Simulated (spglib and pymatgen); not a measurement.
```
GaH3NF3
1.0
    5.58437     0.00000     0.00000
    0.00000     2.76007     4.82439
    0.00000    -2.76007     4.82439
Ga H N F
2 6 2 6
Direct
  0.74988   0.14124   0.64124
  0.25012   0.64124   0.14124
  0.96536   0.37733   0.87733
  0.03464   0.87733   0.37733
  0.71160   0.23609   0.03995
  0.28840   0.03995   0.23609
  0.28840   0.73609   0.53995
  0.71160   0.53995   0.73609
  0.78795   0.34563   0.84563
  0.21205   0.84563   0.34563
  0.50000   0.89838   0.89838
  0.50000   0.39838   0.39838
  0.00000   0.87536   0.87536
  0.00000   0.37536   0.37536
  0.72588   0.94762   0.44762
  0.27412   0.44762   0.94762
```

Problem. Compute the reciprocal basis b1, b2, b3 (a_i·b_j = 2π δ_ij).

Solution. rows in 1/Å:
```
 1.1251   0.0000   0.0000
 0.0000   1.1382   0.6512
 0.0000  -1.1382   0.6512
```

Zone volume 1.668 Å⁻³.

Problem. Reduce the Γ-centred 6×7×7 Monkhorst–Pack mesh by symmetry and time reversal: how many points are left?

Solution. 64 of 294.

Coordinates from mp-643759 of the Materials Project (computed, not measured). Worked out with spglib and pymatgen to 0.01 Å.
